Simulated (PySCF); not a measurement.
Gas-phase reaction: SiF4 + 2 Si + SiH4 ⇌ 4 SiHF

Computed with PySCF and rigid-rotor harmonic-oscillator thermochemistry at 1 bar. † marks an energy on the PBE0/def2-TZVP geometry and frequencies; other levels use their own. CCSD(T) freezes the core. 6-31G* has spherical d functions here. Open shells (unrestricted): Si (multiplicity 3); the rest are closed-shell singlets. Spin-orbit splitting is ignored; it lowers the true energy and changes the entropy of Si. B3LYP is the form with VWN-RPA correlation. SiHF: computed as isolated molecules; such fragments, hydroxides, amides, oligomers or adducts are transient or little studied in the gas. CCSD(T) isn't extrapolated to the basis-set limit.

| level | ΔH°(298 K), kJ |
|---|---|
| B3LYP/6-31G* | ___ |
| BLYP/def2-TZVP† | -17 |
| CCSD(T)/def2-TZVPP† | ___ |
| HF/def2-TZVP† | 248 |
| M06-2X/def2-TZVP† | 46 |
| PBE/def2-TZVP† | ___ |
| PBE0/def2-SVP† | ___ |
| PBE0/def2-TZVP | 77 |

Q: Fill in the missing entries.

A: 
- B3LYP/6-31G*, ΔH°(298 K), kJ: 61
- CCSD(T)/def2-TZVPP†, ΔH°(298 K), kJ: 79
- PBE/def2-TZVP†, ΔH°(298 K), kJ: 23
- PBE0/def2-SVP†, ΔH°(298 K), kJ: 75
